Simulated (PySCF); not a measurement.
Gas-phase reaction: SiH3Cl + 2 SiCl3 ⇌ 3 SiHCl + 4 Cl

Method: PySCF energies (xtb for GFN2) plus ideal-gas RRHO corrections (1 bar). † marks an energy on the PBE0/def2-TZVP geometry and frequencies; other levels use their own. MP2 freezes the core. 6-31G* has spherical d functions here. Open shells (unrestricted): SiCl3 (multiplicity 2), Cl (multiplicity 2, electronic degeneracy 6); the rest are closed-shell singlets. GFN2 has no spin-polarisation term. Spin-orbit splitting is ignored; it lowers the true energy and changes the entropy of Cl. B3LYP is the form with VWN-RPA correlation. SiHCl: computed as isolated molecules; such fragments, hydroxides, amides, oligomers or adducts are transient or little studied in the gas. MP2 isn't extrapolated to the basis-set limit; its ΔH°(298 K) is 1395.1 kJ in def2-SVP and 1518.5 kJ in def2-TZVPP. The harmonic model lacks anharmonicity and excited electronic states, which grow with temperature; levels with a mode under 35 cm⁻¹ are left out.

ΔH° and ΔS° at 298 K: B3LYP/6-31G* 1317 kJ, 535 J/K; GFN2-xTB 1283 kJ, 522 J/K; M06-2X/def2-TZVP† 1465 kJ, 536 J/K; MP2/def2-TZVPP† 1518 kJ, 536 J/K; PBE0/def2-SVP† 1449 kJ, 536 J/K.

Question: With the heat capacities included, give log10 K (1 bar) at 600, 1000, 1400, 1800, 2500 K from B3LYP/6-31G*, GFN2-xTB, M06-2X/def2-TZVP†, MP2/def2-TZVPP†, PBE0/def2-SVP†.

Answer: 
```tsv
T (K)	B3LYP/6-31G*	GFN2-xTB	M06-2X/def2-TZVP†	MP2/def2-TZVPP†	PBE0/def2-SVP†
600	-86.7	-84.4	-99.5	-104.1	-98.1
1000	-40.9	-39.8	-48.5	-51.3	-47.6
1400	-21.3	-20.8	-26.7	-28.7	-26.1
1800	-10.4	-10.3	-14.6	-16.2	-14.2
2500	0.1	0.0	-2.9	-4.0	-2.5
```
